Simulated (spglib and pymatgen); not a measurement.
```
EuSn3
1.0
    4.76441     0.00000     0.00000
    0.00000     4.76441     0.00000
    0.00000     0.00000     4.76441
Eu Sn
1 3
Direct
  0.00000   0.00000   0.00000
  0.00000   0.50000   0.50000
  0.50000   0.00000   0.50000
  0.50000   0.50000   0.00000
```

Task: Compute the reciprocal basis b1, b2, b3 (a_i·b_j = 2π δ_ij).

Result: rows in 1/Å:
```
1.3188  0.0000  0.0000
0.0000  1.3188  0.0000
0.0000  0.0000  1.3188
```

Zone volume 2.294 Å⁻³.

Task: How many irreducible k-points remain of a Γ-centred 5×5×5 mesh, with time reversal?

Result: 10 of 125.

Structure: Materials Project mp-20387, relaxed with DFT. Analysis: spglib and pymatgen, 0.01 Å.
